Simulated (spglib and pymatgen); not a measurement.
# Pr3Si2S8Cl: one structure

This cell was written in a non-standard basis with a shifted origin.

```xyz
28
Lattice="0.0000 7.7386 0.0000 14.3467 0.0000 10.9523 7.9104 3.8693 0.0000" Properties=species:S:1:pos:R:3 pbc="T T T"
Cl     9.7340     3.0029     6.8420
Cl     2.5607     6.9775     1.3659
Pr    12.9237     4.0035     6.1356
Pr     9.7340     7.8690     6.8420
Pr     2.5607     2.1114     1.3659
Pr    14.4548     7.8729     7.5485
Pr     5.7503     5.9769     0.6594
Pr     7.2815     9.8462     2.0723
S      5.7385     7.4883     3.1686
S     18.2463     4.2744    10.1168
S      7.9990     4.9902     2.5476
S     15.4443    10.1008     5.8629
S     11.9342     6.2315     7.8212
S     11.0729     5.7060     4.6406
S      5.0328     8.8595     0.1841
S     21.6400    11.3576    10.5154
S      8.2709     7.6183     0.3867
S     15.1724     4.9902     8.0238
S      4.7609     3.7489     2.3450
S     16.3056     9.5754     9.0434
S     12.9118     2.4922     8.6448
S     14.4666     6.3615     5.0393
S     12.2061     8.8595     5.6603
S      9.1322     8.1437     3.5673
Si    12.5877     7.1748     4.4238
Si    19.7610    10.5442     9.8999
Si    14.7908     3.3055     9.2603
Si     7.6174     6.6749     3.7841
```

**Question.** Determine the space group and list the independent atoms.

**Answer.** Monoclinic, point group 2/m, Pearson symbol mS56; the primitive cell holds 28 atoms. Sites, in one of the equivalent choices of origin:

Space group C2/c (No. 15); a = 15.821 Å, b = 7.739 Å, c = 11.051 Å, α = 90.00°, β = 97.67°, γ = 90.00°

```
atom  site  symmetry       x       y       z
----  ----  --------  ------  ------  ------
Pr      8f         1  0.1956  0.1225  0.1855
Pr      4e         2  0.0000  0.6220  0.2500
Si      8f         1  0.1598  0.5323  0.0292
S       8f         1  0.0659  0.3425  0.0490
S       8f         1  0.3538  0.2500  0.3579
S       8f         1  0.2838  0.4272  0.0854
S       8f         1  0.1474  0.4104  0.3394
Cl      4e         2  0.0000  0.0068  0.7500
```

Structure: Materials Project mp-556179, relaxed with DFT. Worked out with spglib and pymatgen to 0.01 Å.
